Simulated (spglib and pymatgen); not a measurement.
## Sr3Sn3Au8: one structure

Sr$_{3}$Sn$_{3}$Au$_{8}$: orthorhombic, a = 9.8033 Å, b = 14.2698 Å, c = 4.8056 Å, α = 90.00°, β = 90.00°, γ = 90.00°.

Q: Give the spacings of the planes (-1 3 -2) and (-2 3 2) and the angle between them.

A: d(-1 3 -2) = 2.095 Å, d(-2 3 2) = 1.965 Å, angle between normals 116.4°; both lie in the zone [421].

Q: Compute d for (3 -1 1) and (-1 3 -1) and their interplanar angle.

A: d(3 -1 1) = 2.655 Å, d(-1 3 -1) = 3.196 Å, angle between normals 139.2°; both lie in the zone [-1 1 4].

Q: Compute d for (0 -1 1) and (3 -2 1) and their interplanar angle.

A: d(0 -1 1) = 4.554 Å, d(3 -2 1) = 2.527 Å, angle between normals 52.3°; both lie in the zone [133].

Structure: Materials Project mp-1194481, relaxed with DFT. By spglib and pymatgen, symprec 0.01 Å.
